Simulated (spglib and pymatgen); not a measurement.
**LiCr(WO4)2: one structure**

An unreduced description of a crystal follows.

```cif
data_Cr2Li2O16W4
_chemical_formula_sum 'Cr2 Li2 O16 W4'
_space_group_name_H-M_alt 'P 1'
_space_group_IT_number 1
_cell_length_a 7.42244
_cell_length_b 7.42244
_cell_length_c 10.57691
_cell_angle_alpha 56.173
_cell_angle_beta 123.827
_cell_angle_gamma 78.470
loop_
_space_group_symop_operation_xyz
  'x, y, z'
loop_
_atom_site_label
_atom_site_type_symbol
_atom_site_fract_x
_atom_site_fract_y
_atom_site_fract_z
_atom_site_occupancy
Cr1 Cr 0.46148 0.45434 0.35071 1
Cr2 Cr 0.31328 0.30614 0.85071 1
Li1 Li 0.79958 0.79244 0.85071 1
Li2 Li 0.97518 0.96804 0.35071 1
O1 O 0.27188 0.87534 0.18131 1
O2 O 0.42798 0.74184 0.54381 1
O3 O 0.53868 0.09214 0.18731 1
O4 O 0.34678 0.01864 0.65761 1
O5 O 0.06898 0.58744 0.21111 1
O6 O 0.50288 0.88514 0.02011 1
O7 O 0.09928 0.53154 0.51411 1
O8 O 0.02578 0.33964 0.04381 1
O9 O 0.23608 0.66834 0.01411 1
O10 O 0.89228 0.49574 0.68131 1
O11 O 0.88248 0.26474 0.52011 1
O12 O 0.67548 0.22894 0.68731 1
O13 O 0.70578 0.17304 0.99031 1
O14 O 0.74898 0.42084 0.15761 1
O15 O 0.59458 0.06184 0.49031 1
O16 O 0.18018 0.69864 0.71111 1
W1 W 0.80648 0.28574 0.85641 1
W2 W 0.29288 0.79934 0.84501 1
W3 W 0.96828 0.47474 0.34501 1
W4 W 0.48188 0.96114 0.35641 1
```

Q: Determine the space group and list the independent atoms.

A: Monoclinic, point group 2/m, Pearson symbol mS48; the primitive cell holds 24 atoms. Sites, in one of the equivalent choices of origin:

Space group C2/c (No. 15); a = 9.3895 Å, b = 11.4982 Å, c = 5.0219 Å, α = γ = 90.00°, β = 90.92°

```tsv
atom	site	symmetry	x	y	z
Li	4e	2	0.0000	0.1622	0.7500
Cr	4e	2	0.0000	0.3241	0.2500
W	8f	1	0.2511	0.0877	0.2443
O	8f	1	0.1359	0.4398	0.0806
O	8f	1	0.1169	0.6816	0.0866
O	8f	1	0.1464	0.0489	0.5569
O	8f	1	0.1232	0.1944	0.1104
```

The structure is the DFT-relaxed one (GGA, GGA+U or r2SCAN) of Materials Project entry mp-1191127. (spglib and pymatgen; tolerance 0.01 Å.)
